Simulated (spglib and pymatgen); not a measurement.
## Cr₂(SO₄)₃: a form to analyse

Space group R-3, hexagonal axes (No. 148); a = b = 8.1259 Å, c = 21.9928 Å, α = β = 90.00°, γ = 120.00°

```csv
atom,site,symmetry,x,y,z
Cr,6c,3.,0.0000,0.0000,0.3488
Cr,6c,3.,0.0000,0.0000,0.1438
S,18f,1,0.2905,0.0022,0.2507
O,18f,1,0.1044,0.5805,0.0671
O,18f,1,0.1705,0.2067,0.0889
O,18f,1,0.0080,0.2055,0.1927
O,18f,1,0.2263,0.0851,0.2985
```

Q: List the spots of the zero-order Laue zone for the beam along [101].

A: one of each Friedel pair, out to 0.60 1/Å (kinematic intensities, thin crystal, no double diffraction; above 0.5 % of the strongest):

```tsv
hkl	g (1/Å)	d (Å)	I (%)
1 -1 -1	0.149	6.702	0.9
2 -2 -2	0.298	3.351	2.2
1 2 -1	0.379	2.641	60
2 1 -2	0.387	2.585	2.5
030	0.426	2.346	98
3 0 -3	0.448	2.234	57
3 -3 -3	0.448	2.234	100
1 -4 -1	0.514	1.944	0.9
4 -1 -4	0.544	1.839	3.1
4 -4 -4	0.597	1.676	1.8
```

The structure is the DFT-relaxed one (GGA, GGA+U or r2SCAN) of Materials Project entry mp-19361. Worked out with spglib and pymatgen to 0.01 Å.
